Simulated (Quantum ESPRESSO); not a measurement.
Rb2LiBiCl6 (changed cell): field gradients at the nuclei

```
BiLiRb2Cl6
1.0
    0.00000     5.36721     5.20779
    5.36721     0.00000     5.20779
    5.36721     5.36721     0.00000
Rb Li Bi Cl
2 1 1 6
Direct
  0.75000   0.75000   0.75000
  0.25000   0.25000   0.25000
  0.50000   0.50000   0.50000
  0.00000   0.00000   0.00000
  0.74646   0.25354   0.25354
  0.25354   0.74646   0.74646
  0.25354   0.74646   0.25354
  0.74646   0.25354   0.74646
  0.25981   0.25981   0.74019
  0.74019   0.74019   0.25981
```
The cell was made here from a computed Materials Project entry: strained by -2 % along the cube axis and by +1 % across it, atoms relaxed (PBE without dispersion, pw.x of a modified build of Quantum ESPRESSO, symmetry kept). The parent is Rb2LiBiCl6 in Fm-3m; whether this form has been observed was not checked. Stability against distortions was not tested.

Computed: field gradients by the PAW reconstruction of the field gradient on a scalar-relativistic PBE ground state (Quantum ESPRESSO, JTH datasets), 25 Ha, k-mesh 4×4×4 through Γ.

| site | site symmetry | Vzz (a.u.) | η_Q | ∣C_Q∣ (MHz) |
|---|---|---|---|---|
| Rb (atoms 1, 2) | -4m2 | under 0.02 | – | under 1.3 (⁸⁵Rb) |
| Li (atom 3) | 4/mmm | under 0.02 | – | under 0.19 (⁷Li) |
| Bi (atom 4) | 4/mmm | 0.052 | 0.00 | 6.27 (²⁰⁹Bi) |
| Cl1 (atoms 5, 6, 7, 8) | m2m | 1.037 | 0.05 | 19.9 (³⁵Cl) |
| Cl2 (atoms 9, 10) | 4mm | 1.061 | 0.00 | 20.4 (³⁵Cl) |

Quadrupole moments taken as inputs (sizes, barn, from the tables of PySCF and pymatgen): ⁸⁵Rb 0.276, ⁷Li 0.0401, ²⁰⁹Bi 0.516, ³⁵Cl 0.0817.

Principal values are ordered |Vxx| ≤ |Vyy| ≤ |Vzz|, η = (Vxx − Vyy)/Vzz, and C_Q = eQVzz/h is given by its size. Cores are frozen. Against all-electron runs on small test molecules, this scheme's |Vzz| missed by −3 to −9 % on Cl. Bi had no test against all-electron runs. Spin–orbit coupling is left out, a limit on Bi. Static lattice: thermal averaging is not included.
